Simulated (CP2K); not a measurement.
**Energy from pressure between two volumes: BaF2 (I4mm, 3 atoms in the cell)**

```
BaF2
1.0
    4.37091     0.00000     0.00000
    2.18546     3.78532     0.00000
    2.18546     1.26177     3.56883
Ba F
1 2
Direct
  0.00809   0.00809   0.99191
  0.25000   0.25000   0.25000
  0.75000   0.75000   0.75000
```

Computed with PBE, GPW, DZVP-MOLOPT-SR-GTH basis, GTH-PBE potentials (GTH_POTENTIALS) run with CP2K.

Settings: CUTOFF = 1320 Ry; REL_CUTOFF = 40 Ry; SMEAR/METHOD = FERMI_DIRAC; ELECTRONIC_TEMPERATURE = 116.05 K; KPOINTS/SCHEME = MONKHORST-PACK 3 3 3; XC_FUNCTIONAL = PBE; Ba/BASIS_SET = DZVP-MOLOPT-SR-GTH-q10; Ba/POTENTIAL = GTH-PBE-q10; F/BASIS_SET = DZVP-MOLOPT-SR-GTH-q7; F/POTENTIAL = GTH-PBE-q7. This cutoff ends a ladder whose last two steps agree within 1 meV/atom.

The second cell is the first with its lattice scaled by 0.98, at the same fractional positions.

The starting cell has typed, rounded lattice constants, without a prior relaxation at this level. Its lattice was rescaled by up to half a per cent. One atom was moved a little off its site on purpose. Values carry the incompleteness of an atom-centred basis.

| cell | volume (Å³/atom) | pressure (GPa) | F less the first cell's (meV/atom) |
|---|---|---|---|
| first | 19.6825 | 3.71 | 0.00 |
| second | 18.5250 | 8.61 | ? |

### Question
Estimate the energy of the second cell from the pressures, and the bulk modulus between the two volumes.

### Answer
With P = −dF/dV, the trapezoid gives ΔF ≈ −(P₁ + P₂)/2 · ΔV = −(6.160 GPa) · (-1.1575 Å³) = 44.50 meV/atom (1 eV/Å³ = 160.22 GPa). The modulus at fixed fractional positions is B = −ΔP/Δln V = 81 GPa, a mean over the interval; zero pressure lies outside it, so this is not the modulus at equilibrium. P(V) is curved, so the trapezoid lies high by about |ΔV|³·B·(1 + B′)/(12·V̄²) = 0.89 meV/atom for an assumed B′ = 4, which leaves 43.61 meV/atom. The runs gave 43.55 meV/atom, a miss of 0.06 meV/atom. Cases were kept where this miss is small, so the page shows the method and is no test of it.

Left out of this page: 5 runs of the series unsound by tests on forces, stress, charge or solver warnings; 10 runs of the series outside the window shown, repeating another row's setting, or not comparable.
